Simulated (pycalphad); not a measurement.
Source of the numbers: pycalphad with the COST 507 light-alloy database (1999); pressure 1 atm. These are 1990s assessments: newer ones move some temperatures and phases. The system is extrapolated from its subsystems; higher-order compounds may be missing.

Al-9.774Cu-1.444Cr (wt.%): equilibrium cooling sequence

```csv
T (K),phases above,phases below
1048.2,LIQUID,AL11CR2 + LIQUID
1005.2,AL11CR2 + LIQUID,AL11CR2 + AL13CR2 + LIQUID
1005.0,AL11CR2 + AL13CR2 + LIQUID,AL13CR2 + LIQUID
906.6,AL13CR2 + LIQUID,AL13CR2 + FCC_A1 + LIQUID
820.9,AL13CR2 + FCC_A1 + LIQUID,AL13CR2 + ALCU_THETA + FCC_A1
```

Changes were sought between steps of 25 K, so a narrower field can be missed.

Database names, with the compositions (at.%) that they take in these runs: AL11CR2: Al 85 Cr 15; AL13CR2: Al 87 Cr 13; ALCU_THETA: Al 67 Cu 32. FCC_A1 is fcc.
